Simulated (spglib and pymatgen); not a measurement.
Sr(NiAs)₂ in I4/mmm

```cif
data_As4Ni4Sr2
_chemical_formula_sum 'Sr2 Ni4 As4'
_space_group_name_H-M_alt 'I4/mmm'
_space_group_IT_number 139
_space_group_name_Hall '-I 4 2'
_cell_length_a 4.07326
_cell_length_b 4.07326
_cell_length_c 10.99120
_cell_angle_alpha 90.000
_cell_angle_beta 90.000
_cell_angle_gamma 90.000
loop_
_atom_site_label
_atom_site_type_symbol
_atom_site_symmetry_multiplicity
_atom_site_Wyckoff_symbol
_atom_site_fract_x
_atom_site_fract_y
_atom_site_fract_z
_atom_site_occupancy
Sr1 Sr 2 a 0.00000 0.00000 0.00000 1
Ni1 Ni 4 d 0.00000 0.50000 0.25000 1
As1 As 4 e 0.00000 0.00000 0.35473 1
```

Task: What layers does a cut along (101) meet, and what is the surface unit cell?

Result: Surface mesh 4.073 Å × 6.205 Å, angle 109.2°, area 23.87 Å². The stacking repeats (up to a lateral shift) every 3.819 Å. Layers (atoms within 0.1 Å grouped), per mesh:

```
layer  height (Å)  atoms  gap to next (Å)
-----  ----------  -----  ---------------
1            0.00     As             0.40
2            0.40     Ni             0.95
3            1.35     Sr             0.95
4            2.31     Ni             0.40
5            2.71     As             1.11
```

The structure is the DFT-relaxed one (GGA, GGA+U or r2SCAN) of Materials Project entry mp-4316. Worked out with spglib and pymatgen to 0.01 Å.
